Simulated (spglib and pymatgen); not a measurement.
Space group Im-3 (No. 204); a = 8.568 Å, b = 8.568 Å, c = 8.568 Å, α = 90.00°, β = 90.00°, γ = 90.00°

```csv
atom,site,symmetry,x,y,z
Nd,2a,m-3.,0.0000,0.0000,0.0000
As,24g,m..,0.0000,0.1491,0.3485
Os,8c,.-3.,0.2500,0.2500,0.2500
```

### Question
Generate every atomic position in the conventional cell.

### Answer
34 atoms, in fractional coordinates:

| atom | x | y | z |
|---|---|---|---|
| Nd | 0.0000 | 0.0000 | 0.0000 |
| Nd | 0.5000 | 0.5000 | 0.5000 |
| As | 0.0000 | 0.1491 | 0.3485 |
| As | 0.0000 | 0.1491 | 0.6515 |
| As | 0.0000 | 0.8509 | 0.3485 |
| As | 0.0000 | 0.8509 | 0.6515 |
| As | 0.1491 | 0.3485 | 0.0000 |
| As | 0.1491 | 0.6515 | 0.0000 |
| As | 0.1515 | 0.5000 | 0.3509 |
| As | 0.1515 | 0.5000 | 0.6491 |
| As | 0.3485 | 0.0000 | 0.1491 |
| As | 0.3485 | 0.0000 | 0.8509 |
| As | 0.3509 | 0.1515 | 0.5000 |
| As | 0.3509 | 0.8485 | 0.5000 |
| As | 0.5000 | 0.3509 | 0.1515 |
| As | 0.5000 | 0.3509 | 0.8485 |
| As | 0.5000 | 0.6491 | 0.1515 |
| As | 0.5000 | 0.6491 | 0.8485 |
| As | 0.6491 | 0.1515 | 0.5000 |
| As | 0.6491 | 0.8485 | 0.5000 |
| As | 0.6515 | 0.0000 | 0.1491 |
| As | 0.6515 | 0.0000 | 0.8509 |
| As | 0.8485 | 0.5000 | 0.3509 |
| As | 0.8485 | 0.5000 | 0.6491 |
| As | 0.8509 | 0.3485 | 0.0000 |
| As | 0.8509 | 0.6515 | 0.0000 |
| Os | 0.2500 | 0.2500 | 0.2500 |
| Os | 0.2500 | 0.2500 | 0.7500 |
| Os | 0.2500 | 0.7500 | 0.2500 |
| Os | 0.2500 | 0.7500 | 0.7500 |
| Os | 0.7500 | 0.2500 | 0.2500 |
| Os | 0.7500 | 0.2500 | 0.7500 |
| Os | 0.7500 | 0.7500 | 0.2500 |
| Os | 0.7500 | 0.7500 | 0.7500 |

Coordinates from mp-1106351 of the Materials Project (computed, not measured). Worked out with spglib and pymatgen to 0.01 Å.
